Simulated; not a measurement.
# Direct or indirect: CdICl sheet (P3m1)

```
I Cd Cl
1.0
     4.14125    0.00000    0.00000
     2.07063    3.58643    0.00000
     0.00000    0.00000   30.05577
I Cd Cl
1 1 1
Direct
  0.33333 0.33333 0.37364
  0.66667 0.66667 0.31420
  0.00000 0.00000 0.26957
```

Method: PBE, independent particles, without spin-orbit coupling, line width 0.15 eV (Gaussian). The band structure gives a fundamental gap of 2.42 eV. The spectrum of vertical transitions near the edge:

```csv
E (eV),"absorbance (%), E ∥ xy"
1.98,0.00
2.10,0.00
2.22,0.02
2.34,0.18
2.46,0.53
2.58,0.75
2.70,0.76
2.82,0.73
2.94,0.75
3.06,1.11
3.18,2.11
3.30,3.13
3.42,3.51
3.54,3.36
3.66,3.16
```

Question: Is the gap direct or indirect, and about where do vertical transitions set in?

Answer: Direct: the band path has its least direct gap at the fundamental one, 2.42 eV, and the curves rise from there. Lines are broadened by 0.15 eV, which spreads the edge.

Note: cells built here by substitution need not match a known phase.

Run times and hardware (PBE, CdICl, 3 atoms, cutoff 420 eV), all on 4 threads of Intel Xeon Platinum 8259CL at 2.50GHz (Skylake/Cascade Lake), shared host:

| run | k-mesh | dense mesh | wall time |
| --- | --- | --- | --- |
| cell relaxation | 7×7×1 | – | 24 s |
| SCF and bands | 6×6×1 | – | 11 s |
| SCF and optical response | 6×6×1 | 15×15×1 | 90 s |

[Logs are printed without paths, hosts, clocks, repeated set-up lines and the standing remarks that a program may print on its own settings, such as how far it seeks lower states.]
